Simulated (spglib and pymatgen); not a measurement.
## Nb3V(PO4)6 structure problem

An unreduced description of a crystal follows.

```cif
data_Nb3O24P6V
_chemical_formula_sum 'Nb3 O24 P6 V1'
_space_group_name_H-M_alt 'P 1'
_space_group_IT_number 1
_cell_length_a 8.98631
_cell_length_b 8.79559
_cell_length_c 8.79559
_cell_angle_alpha 60.000
_cell_angle_beta 60.700
_cell_angle_gamma 90.000
loop_
_space_group_symop_operation_xyz
  'x, y, z'
loop_
_atom_site_label
_atom_site_type_symbol
_atom_site_fract_x
_atom_site_fract_y
_atom_site_fract_z
_atom_site_occupancy
Nb1 Nb 0.18684 0.12527 0.55076 1
Nb2 Nb 0.68884 0.62594 0.54943 1
Nb3 Nb 0.34234 0.84377 0.11376 1
O1 O 0.18384 0.76891 0.04680 1
O2 O 0.53824 0.40491 0.62240 1
O3 O 0.84874 0.84961 0.46940 1
O4 O 0.99844 0.19891 0.17830 1
O5 O 0.34804 0.98201 0.46820 1
O6 O 0.68824 0.26431 0.41810 1
O7 O 0.49174 0.06561 0.81630 1
O8 O 0.18384 0.98561 0.19740 1
O9 O 0.03924 0.04621 0.47950 1
O10 O 0.53824 0.77401 0.47900 1
O11 O 0.68824 0.11891 0.18840 1
O12 O 0.03924 0.90641 0.84870 1
O13 O 0.03924 0.27561 0.61930 1
O14 O 0.84874 0.70581 0.24590 1
O15 O 0.18384 0.61831 0.41410 1
O16 O 0.99844 0.42411 0.81280 1
O17 O 0.68824 0.49401 0.04300 1
O18 O 0.34804 0.35111 0.24630 1
O19 O 0.53824 0.54831 0.84810 1
O20 O 0.34804 0.20391 0.61540 1
O21 O 0.84874 0.48231 0.61320 1
O22 O 0.99844 0.56441 0.03800 1
O23 O 0.49174 0.91941 0.18620 1
O24 O 0.49174 0.69571 0.04000 1
P1 P 0.52084 0.51811 0.04730 1
P2 P 0.01524 0.02491 0.32590 1
P3 P 0.52084 0.23591 0.60960 1
P4 P 0.52084 0.95581 0.32740 1
P5 P 0.01524 0.45051 0.62200 1
P6 P 0.01524 0.72881 0.04760 1
V1 V 0.84034 0.34311 0.11510 1
```

### Question
Determine the space group and list the independent atoms.

### Answer
Trigonal, point group 3, Pearson symbol hR34; the primitive cell holds 34 atoms. Sites, in one of the equivalent choices of origin:

Space group R3, hexagonal axes (No. 146); a = b = 8.796 Å, c = 22.242 Å, α = β = 90.00°, γ = 120.00°

| atom | site | symmetry | x | y | z |
|---|---|---|---|---|---|
| Nb | 3a | 3. | 0.0000 | 0.0000 | 0.1406 |
| Nb | 3a | 3. | 0.0000 | 0.0000 | 0.3585 |
| Nb | 3a | 3. | 0.0000 | 0.0000 | 0.6400 |
| V | 3a | 3. | 0.0000 | 0.0000 | 0.8578 |
| P | 9b | 1 | 0.3859 | 0.0518 | 0.0846 |
| P | 9b | 1 | 0.2902 | 0.2842 | 0.2494 |
| O | 9b | 1 | 0.1947 | 0.1726 | 0.3056 |
| O | 9b | 1 | 0.1983 | 0.0274 | 0.0904 |
| O | 9b | 1 | 0.0258 | 0.1979 | 0.4083 |
| O | 9b | 1 | 0.4932 | 0.1317 | 0.1404 |
| O | 9b | 1 | 0.1704 | 0.1969 | 0.1939 |
| O | 9b | 1 | 0.4698 | 0.3050 | 0.2438 |
| O | 9b | 1 | 0.1995 | 0.1697 | 0.5908 |
| O | 9b | 1 | 0.4697 | 0.1612 | 0.0270 |

The structure is the DFT-relaxed one (GGA, GGA+U or r2SCAN) of Materials Project entry mp-850405. Analysis: spglib and pymatgen, 0.01 Å.
